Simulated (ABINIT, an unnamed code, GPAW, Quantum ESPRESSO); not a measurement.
One structure in several programs: La₃PbC (P1, 5 atoms in the cell)

Self-consistent single point.

```xyz
5
Lattice="5.2392 0.0000 0.0000 0.0000 5.2392 0.0000 0.0000 0.0000 5.2392" Properties=species:S:1:pos:R:3 pbc="T T T"
La     2.6159    -0.0086     2.5710
La    -0.0695     2.6560     2.6455
La     2.6523     2.6371     0.0110
Pb     0.0396     0.0058     0.0102
C      2.6204     2.5685     2.6211
```

Shared settings, as the unnamed code writes them: kpoints.mp_grid.grid = 2 2 2; scf.occupations.method = fermi_dirac; scf.occupations.width = 0.136 eV. Potentials and cutoffs stand in the table.

```csv
code,model,pressure (GPa),largest force (eV/Å),cutoff
Quantum ESPRESSO,"LDA (PZ), GBRV 1.5 ultrasoft (LDA) pseudopotentials",-4.45,0.482,40 Ry
GPAW,"LDA (Perdew-Wang 92), GPAW PAW datasets LDA (gpaw-data 1.0.1)",–,0.478,950 eV
ABINIT,"LDA (PW92), PAW (JTH v2.0 LDA PAW)",-4.49,0.481,52 Ry
unnamed code,"LDA (PW92), PAW files made with PBE",-4.60,0.464,420 eV
```

Size of the force on each atom (eV/Å): Sizes of forces hide their directions.

```json
[
 {"code": "Quantum ESPRESSO", "La1": "0.330", "La2": "0.482", "La3": "0.294", "Pb4": "0.062", "C5": "0.156"},
 {"code": "GPAW", "La1": "0.332", "La2": "0.478", "La3": "0.291", "Pb4": "0.060", "C5": "0.167"},
 {"code": "ABINIT", "La1": "0.327", "La2": "0.481", "La3": "0.290", "Pb4": "0.058", "C5": "0.160"},
 {"code": "unnamed code", "La1": "0.329", "La2": "0.464", "La3": "0.284", "Pb4": "0.057", "C5": "0.168"}
]
```

A dash marks a value that a program does not give, or that is left out as unsure.

On the unnamed code's run: spin-orbit coupling is off.

The spread over the programs that give each value: pressure within 0.15 GPa; largest force within 0.018 eV/Å.

The unnamed code's pressure is given at a fixed set of plane waves, as the other plane-wave codes print theirs; with its correction for the finite basis it is -4.57 GPa. The pressure of GPAW is left out: its cutoff lies under the one at which its stress was checked. The same LDA comes in different parametrisations, which differ slightly.

On the base mesh (3 3 3) the same programs gave: the unnamed code pressure -4.10 GPa; Quantum ESPRESSO pressure -3.98 GPa; ABINIT pressure -3.99 GPa.

The values differ from the base mesh's, so the mesh still matters here: the table compares the programs at equal settings.

The starting cell comes from a database of computed structures (which also holds hypothetical and non-ambient phases and stackings), without a prior relaxation at this level. Its atoms were displaced at random from the sites of space group no. 221.

Left out of this page: CP2K (on another mesh); FLEUR (not drawn, or without a comparable value).

Keys are those of the unnamed code.
